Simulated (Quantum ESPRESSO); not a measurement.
How field gradients follow strain in K2LiInF6 (Fm-3m)

```
CELL_PARAMETERS angstrom
      0.00000     4.19872     4.19872
      4.19872     0.00000     4.19872
      4.19872     4.19872     0.00000
ATOMIC_POSITIONS crystal
  K  0.75000 0.75000 0.75000
  K  0.25000 0.25000 0.25000
  Li 0.50000 0.50000 0.50000
  In 0.00000 0.00000 0.00000
  F  0.74938 0.25062 0.25062
  F  0.25062 0.74938 0.74938
  F  0.25062 0.74938 0.25062
  F  0.74938 0.25062 0.74938
  F  0.25062 0.25062 0.74938
  F  0.74938 0.74938 0.25062
```
Geometry: a computed entry of the Materials Project; it was not checked against measured cells. It is K2LiInF6 in Fm-3m; whether this form has been observed was not checked. Stability against distortions was not tested.

Isotropic strain: all lattice vectors are scaled together, so the volume changes by about three times as much; fractional positions kept.

Method: field gradients by a PBE PAW density (pw.x of a modified build of Quantum ESPRESSO, JTH datasets) with the all-electron reconstruction of Petrilli and co-workers, 22.5 Ha, k-mesh 5×5×5 through Γ. Values are those of the named site's first atom. Cores are frozen. Against all-electron runs on small test molecules, this scheme's |Vzz| missed by +10 % on K, +6 % on Li, −17 % on In, −6 to +4 % (−29 % in KF) on F. Spin–orbit coupling is left out, a limit on In. Static lattice: thermal averaging is not included.

Unchanged cell: Vzz F (a.u.) = 0.873.

### Question
How do these values move along the path (lattice scale factor: 0.98, 1.02)?

### Answer
| lattice scale factor | Vzz F (a.u.) |
|---|---|
| 0.98 | 0.809 |
| 1 | 0.873 |
| 1.02 | 0.935 |
